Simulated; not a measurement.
Input and output of a self-consistent single point for a (001) slab of Zr3Ta (parent structure as set up here; 8 atoms in the cell) (unnamed code).

Method: PBE (plane waves, PAW; the unnamed code).

```
TaZr3
1.0
    4.37009     0.00000     0.00000
    0.00000     4.37009     0.00000
    0.00000     0.00000    21.30060
Zr Ta
6 2
Direct
  0.50000   0.50000   0.67137
  0.00000   0.50000   0.32863
  0.50000   0.00000   0.32863
  0.00000   0.00000   0.44288
  0.50000   0.00000   0.55712
  0.00000   0.50000   0.55712
  0.00000   0.00000   0.67137
  0.50000   0.50000   0.44288
```

Reference input (self-consistent single point, DFT, PBE, plane waves, default PAW files): kpoints.mp_grid.grid = 5 5 1; hamiltonian.xc = pbe; hamiltonian.pseudopotentials = {kind: paw} (the program's default PAW files); scf.occupations.method = fermi_dirac; scf.occupations.width = 0.1 eV. This run's input differs from it in these lines:

Input for the unnamed code:
```diff
@@ -16,3 +16,3 @@
 kpoints:
-  mp_grid: { grid: [5, 5, 1] }
+  mp_grid: { grid: [6, 6, 1] }
 hamiltonian:
@@ -21,3 +21,3 @@
 scf:
-  occupations: { method: fermi_dirac, width: 0.1 }
+  occupations: { method: fermi_dirac, width: 0.03 }
 output:
```

Output, abridged:

```
SCF iter   1: F=—  HF=-44961.870572 eV  |F-HF|=—  |Δ(HF+E_count)|=         —  Δρ=6.05e-3  dr2=2.14e0  ethr=1.77e-3  ⟨swp⟩=11.3  Hψ=2785  notcnv=0
all-band conjugate gradients solve this SCF's bands
preconditioner: auto → LDOS
SCF iter   2: F=—  HF=-44961.834308 eV  |F-HF|=—  |Δ(HF+E_count)|=   3.63e-2  Δρ=3.74e-3  dr2=5.41e-1  ethr=1.77e-3  ⟨swp⟩=2.5  Hψ=719  notcnv=0  defer=6
   [... lines left out ...]
SCF iter   6: F=—  HF=-44961.826164 eV  |F-HF|=—  |Δ(HF+E_count)|=   5.99e-6  Δρ=3.45e-5  dr2=2.12e-5  ethr=1.94e-7  ⟨swp⟩=2.0  Hψ=695  notcnv=0  defer=8
SCF iter   7: F=—  HF=-44961.826275 eV  |F-HF|=—  |Δ(HF+E_count)|=   1.11e-4  Δρ=1.21e-5  dr2=2.93e-6  ethr=2.17e-8  ⟨swp⟩=2.0  Hψ=732  notcnv=0  defer=8
SCF iter   8: F=—  HF=-44961.826275 eV  |F-HF|=—  |Δ(HF+E_count)|=   2.74e-7  Δρ=4.90e-6  dr2=3.63e-7  ethr=2.99e-9  ⟨swp⟩=2.0  Hψ=747  notcnv=0  defer=8
SCF iter   9: F=-44961.826275 eV  HF=-44961.826275 eV  |F-HF|=3.34e-9  |Δ(HF+E_count)|=   2.31e-8  Δρ=1.30e-6  dr2=1.23e-8  ethr=1.02e-10  ⟨swp⟩=20.2  Hψ=2717  notcnv=0
SCF 1 converged in 9 iterations: F = -44961.826275 eV  dr2 = 1.23e-8
Free energy (F): -44961.826275 eV
Internal energy: -44961.789029 eV  (E = F + TS)
E sigma→0 (E₀):  -44961.807652 eV
Entropy (-TS):   -0.037246 eV (-4.656 meV/atom)
Fermi energy:    4.262820 eV
--- Forces (eV/Å), atoms counted from 1 ---
  atom   1  Zr    -0.00000000     0.00000000    -0.37432070
  atom   2  Zr    -0.00000000     0.00000000     1.22645310
  atom   3  Zr    -0.00000000     0.00000000     1.22645310
  atom   4  Zr    -0.00000000     0.00000000    -0.89629827
  atom   5  Zr     0.00000000     0.00000000     0.81282907
  atom   6  Zr     0.00000000     0.00000000     0.81282907
  atom   7  Ta     0.00000000     0.00000000    -1.88165486
  atom   8  Ta    -0.00000000     0.00000000    -0.92630261
--- Stress (GPa, compression-positive) ---
       -4.957114       0.000000      -0.000000
        0.000000      -4.957114       0.000000
       -0.000000       0.000000      -5.117991
  P = ⅓ Tr σ = -5.0107 GPa (-50.107 kbar)
  The stress holds the Pulay correction. Without it, at fixed plane waves, as pw.x and ABINIT print it: P = -5.0206 GPa
```

The run converged in 9 iterations. Against the reference run the free energy goes up by 23.9 meV/atom and the largest force moves little (1.874 to 1.882 eV/Å).

The starting cell was generated: these elements placed on a structure prototype, without a prior relaxation; it need not be a known phase or ordering of this composition. The slab is cut from that crystal, and its faces are unrelaxed. Spin-orbit coupling is off. Spin polarisation is off. The two faces of this cut differ, and no dipole correction was used. Forces in this geometry exceed 1 eV/Å.
